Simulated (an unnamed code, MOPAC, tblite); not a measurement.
Bond stretch in SiF, doublet.

Levels of theory: PM6, unrestricted, heats of formation (MOPAC); GFN2-xTB, 300 K electronic temperature (tblite); PM3, unrestricted, heats of formation (MOPAC); UCCSD(T) = CCSD(T) on UHF/cc-pVQZ, frozen core (unnamed code).

Energies relative to the lowest point of each curve near equilibrium, in kJ/mol; the last columns give the difference from UCCSD(T):

```json
[
 {"R / Å": "1.29", "PM6": "58.9", "GFN2-xTB": "437.9", "PM3": "150.4", "UCCSD(T)": "306.6", "PM6 − UCCSD(T)": "-247.6", "GFN2-xTB − UCCSD(T)": "131.3", "PM3 − UCCSD(T)": "-156.2"},
 {"R / Å": "1.38", "PM6": "42.7", "GFN2-xTB": "183.6", "PM3": "64.5", "UCCSD(T)": "128.4", "PM6 − UCCSD(T)": "-85.7", "GFN2-xTB − UCCSD(T)": "55.2", "PM3 − UCCSD(T)": "-63.9"},
 {"R / Å": "1.45", "PM6": "25.3", "GFN2-xTB": "84.6", "PM3": "23.2", "UCCSD(T)": "53.4", "PM6 − UCCSD(T)": "-28.1", "GFN2-xTB − UCCSD(T)": "31.3", "PM3 − UCCSD(T)": "-30.1"},
 {"R / Å": "1.49", "PM6": "15.9", "GFN2-xTB": "50.9", "PM3": "9.2", "UCCSD(T)": "27.7", "PM6 − UCCSD(T)": "-11.7", "GFN2-xTB − UCCSD(T)": "23.2", "PM3 − UCCSD(T)": "-18.5"},
 {"R / Å": "1.57", "PM6": "2.7", "GFN2-xTB": "13.7", "PM3": "0.0", "UCCSD(T)": "2.7", "PM6 − UCCSD(T)": "0.0", "GFN2-xTB − UCCSD(T)": "11.0", "PM3 − UCCSD(T)": "-2.7"},
 {"R / Å": "1.61", "PM6": "0.1", "GFN2-xTB": "5.2", "PM3": "3.9", "UCCSD(T)": "0.0", "PM6 − UCCSD(T)": "0.1", "GFN2-xTB − UCCSD(T)": "5.2", "PM3 − UCCSD(T)": "3.9"},
 {"R / Å": "1.64", "PM6": "0.0", "GFN2-xTB": "1.7", "PM3": "10.1", "UCCSD(T)": "1.2", "PM6 − UCCSD(T)": "-1.2", "GFN2-xTB − UCCSD(T)": "0.5", "PM3 − UCCSD(T)": "8.9"},
 {"R / Å": "1.69", "PM6": "3.7", "GFN2-xTB": "0.0", "PM3": "25.8", "UCCSD(T)": "8.0", "PM6 − UCCSD(T)": "-4.2", "GFN2-xTB − UCCSD(T)": "-8.0", "PM3 − UCCSD(T)": "17.8"},
 {"R / Å": "1.79", "PM6": "24.1", "GFN2-xTB": "6.6", "PM3": "72.4", "UCCSD(T)": "34.3", "PM6 − UCCSD(T)": "-10.2", "GFN2-xTB − UCCSD(T)": "-27.7", "PM3 − UCCSD(T)": "38.1"},
 {"R / Å": "1.86", "PM6": "46.5", "GFN2-xTB": "16.0", "PM3": "112.5", "UCCSD(T)": "59.1", "PM6 − UCCSD(T)": "-12.6", "GFN2-xTB − UCCSD(T)": "-43.1", "PM3 − UCCSD(T)": "53.4"},
 {"R / Å": "2.03", "PM6": "114.9", "GFN2-xTB": "47.6", "PM3": "213.6", "UCCSD(T)": "129.1", "PM6 − UCCSD(T)": "-14.2", "GFN2-xTB − UCCSD(T)": "-81.5", "PM3 − UCCSD(T)": "84.5"},
 {"R / Å": "2.16", "PM6": "169.6", "GFN2-xTB": "76.7", "PM3": "281.1", "UCCSD(T)": "184.9", "PM6 − UCCSD(T)": "-15.3", "GFN2-xTB − UCCSD(T)": "-108.2", "PM3 − UCCSD(T)": "96.2"},
 {"R / Å": "2.44", "PM6": "272.8", "GFN2-xTB": "145.8", "PM3": "397.2", "UCCSD(T)": "297.3", "PM6 − UCCSD(T)": "-24.5", "GFN2-xTB − UCCSD(T)": "-151.5", "PM3 − UCCSD(T)": "99.9"},
 {"R / Å": "2.69", "PM6": "346.4", "GFN2-xTB": "203.9", "PM3": "486.6", "UCCSD(T)": "394.6", "PM6 − UCCSD(T)": "-48.2", "GFN2-xTB − UCCSD(T)": "-190.7", "PM3 − UCCSD(T)": "91.9"},
 {"R / Å": "2.90", "PM6": "397.9", "GFN2-xTB": "—", "PM3": "543.8", "UCCSD(T)": "457.5", "PM6 − UCCSD(T)": "-59.5", "GFN2-xTB − UCCSD(T)": "—", "PM3 − UCCSD(T)": "86.3"},
 {"R / Å": "3.20", "PM6": "458.1", "GFN2-xTB": "—", "PM3": "591.7", "UCCSD(T)": "524.1", "PM6 − UCCSD(T)": "-65.9", "GFN2-xTB − UCCSD(T)": "—", "PM3 − UCCSD(T)": "67.6"},
 {"R / Å": "3.58", "PM6": "558.3", "GFN2-xTB": "—", "PM3": "—", "UCCSD(T)": "564.5", "PM6 − UCCSD(T)": "-6.1", "GFN2-xTB − UCCSD(T)": "—", "PM3 − UCCSD(T)": "—"},
 {"R / Å": "3.93", "PM6": "587.2", "GFN2-xTB": "—", "PM3": "—", "UCCSD(T)": "575.8", "PM6 − UCCSD(T)": "11.4", "GFN2-xTB − UCCSD(T)": "—", "PM3 − UCCSD(T)": "—"},
 {"R / Å": "4.37", "PM6": "607.3", "GFN2-xTB": "—", "PM3": "—", "UCCSD(T)": "580.7", "PM6 − UCCSD(T)": "26.6", "GFN2-xTB − UCCSD(T)": "—", "PM3 − UCCSD(T)": "—"},
 {"R / Å": "4.78", "PM6": "611.3", "GFN2-xTB": "—", "PM3": "—", "UCCSD(T)": "581.1", "PM6 − UCCSD(T)": "30.1", "GFN2-xTB − UCCSD(T)": "—", "PM3 − UCCSD(T)": "—"},
 {"R / Å": "5.66", "PM6": "—", "GFN2-xTB": "—", "PM3": "—", "UCCSD(T)": "581.6", "PM6 − UCCSD(T)": "—", "GFN2-xTB − UCCSD(T)": "—", "PM3 − UCCSD(T)": "—"},
 {"R / Å": "6.44", "PM6": "—", "GFN2-xTB": "—", "PM3": "—", "UCCSD(T)": "581.8", "PM6 − UCCSD(T)": "—", "GFN2-xTB − UCCSD(T)": "—", "PM3 − UCCSD(T)": "—"}
]
```

PM6 is furthest from UCCSD(T) at 1.29 (-247.6 kJ/mol, below); its mean absolute difference over the points is 35.2 kJ/mol.

GFN2-xTB is furthest from UCCSD(T) at 2.69 (-190.7 kJ/mol, below); its mean absolute difference over the points is 62.0 kJ/mol.

PM3 is furthest from UCCSD(T) at 1.29 (-156.2 kJ/mol, below); its mean absolute difference over the points is 57.5 kJ/mol.

Dashes: no converged value, or the column stops at the first point that the program doubted or that broke a chosen test of continuity, which isn't proof of a fault.

The unrestricted determinant behind UCCSD(T) is spin-contaminated at 2.69 to 6.44 Å (<S²> up to 1.8, against 0.75 for a pure doublet).
